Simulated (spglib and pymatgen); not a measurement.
**LaBi3 in Pm-3m**

Space group Pm-3m (No. 221); a = 5.012 Å, b = 5.012 Å, c = 5.012 Å, α = 90.00°, β = 90.00°, γ = 90.00°

| atom | site | symmetry | x | y | z |
|---|---|---|---|---|---|
| La | 1a | m-3m | 0.0000 | 0.0000 | 0.0000 |
| Bi | 3c | 4/mm.m | 0.0000 | 0.5000 | 0.5000 |

Q: Generate every atomic position in the conventional cell.

A: 4 atoms, in fractional coordinates:

```json
[
 {"atom": "La", "x": "0.0000", "y": "0.0000", "z": "0.0000"},
 {"atom": "Bi", "x": "0.0000", "y": "0.5000", "z": "0.5000"},
 {"atom": "Bi", "x": "0.5000", "y": "0.0000", "z": "0.5000"},
 {"atom": "Bi", "x": "0.5000", "y": "0.5000", "z": "0.0000"}
]
```

The structure is the DFT-relaxed one (GGA, GGA+U or r2SCAN) of Materials Project entry mp-867248. Worked out with spglib and pymatgen to 0.01 Å.
